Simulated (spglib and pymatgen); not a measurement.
The cell below is in an arbitrary setting: basis, origin, orientation and order of atoms are not standard.

```yaml
crystal:
  lattice:
    - [5.06234, 0.00000, 0.00000]
    - [7.59351, -4.38412, 3.52218]
    - [-2.53117, -4.38412, -3.52218]
  atoms:
    - { symbol: Cd, position: [0.88984, 0.36280, 0.67987] }
    - { symbol: Cd, position: [0.88984, 0.86280, 0.17987] }
    - { symbol: Cd, position: [0.22317, 0.02947, 0.34654] }
    - { symbol: Cd, position: [0.22317, 0.52947, 0.84654] }
    - { symbol: Pr, position: [0.05650, 0.94613, 0.76321] }
    - { symbol: Pr, position: [0.05650, 0.44613, 0.26321] }
```

### Question
What is the symmetry of this crystal? Give space group, standard cell and sites.

### Answer
Hexagonal, point group 6/mmm, Pearson symbol hP3; the primitive cell holds 3 atoms. Sites, in one of the equivalent choices of origin:

Space group P6/mmm (No. 191); a = 5.062 Å, b = 5.062 Å, c = 3.522 Å, α = 90.00°, β = 90.00°, γ = 120.00°

| atom | site | symmetry | x | y | z |
|---|---|---|---|---|---|
| Pr | 1a | 6/mmm | 0.0000 | 0.0000 | 0.0000 |
| Cd | 2d | -6m2 | 0.3333 | 0.6667 | 0.5000 |

The structure is the DFT-relaxed one (GGA, GGA+U or r2SCAN) of Materials Project entry mp-2324. Worked out with spglib and pymatgen to 0.01 Å.
